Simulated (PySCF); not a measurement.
Gas-phase reaction: 2 WO2Cl2 + 2 H + 2 Cl = WO2(OH)2 + WCl6

Energies from PySCF (xtb for GFN2), thermal terms from the rigid-rotor harmonic-oscillator model, ideal gas at 1 bar. † marks an energy on the PBE0/def2-TZVP geometry and frequencies; other levels use their own. MP2 freezes the core. Open shells (unrestricted): H (multiplicity 2), Cl (multiplicity 2, electronic degeneracy 6); the rest are closed-shell singlets. GFN2 has no spin-polarisation term. Spin-orbit splitting is ignored; it lowers the true energy and changes the entropy of Cl. W: scalar-relativistic def2 core potential, no spin-orbit coupling. No R ln 2 is added for the mirror-image form of WO2(OH)2. MP2 isn't extrapolated to the basis-set limit; its ΔH°(298 K) is -636.5 kJ in def2-SVP and -729.6 kJ in def2-TZVPP. The harmonic model lacks anharmonicity and excited electronic states, which grow with temperature; levels with a mode under 35 cm⁻¹ are left out. Soft modes under 120 cm⁻¹ make the harmonic entropy rough for WO2Cl2, WCl6. Warning, point group unlike the PBE0 one: WO2(OH)2 (GFN2-xTB).

ΔH° and ΔS° at 298 K: BLYP/def2-TZVP† -748 kJ, -497 J/K; GFN2-xTB -1197 kJ, -471 J/K; M06-2X/def2-TZVP† -786 kJ, -497 J/K; MP2/def2-SVP† -636 kJ, -497 J/K; PBE0/def2-QZVP† -805 kJ, -497 J/K.

Problem. With the heat capacities included, give log10 K (1 bar) at 500, 1000, 1200, 1400, 2500 K from BLYP/def2-TZVP†, GFN2-xTB, M06-2X/def2-TZVP†, MP2/def2-SVP†, PBE0/def2-QZVP†.

Solution. 
```
T (K)  BLYP/def2-TZVP†  GFN2-xTB  M06-2X/def2-TZVP†  MP2/def2-SVP†  PBE0/def2-QZVP†
-----  ---------------  --------  -----------------  -------------  ---------------
500               52.1     100.4               56.1           40.5             58.1
1000              13.0      38.0               15.0            7.2             16.0
1200               6.5      27.6                8.2            1.7              9.0
1400               1.9      20.2                3.3           -2.3              4.0
2500             -10.4       0.6               -9.6          -12.7             -9.2
```
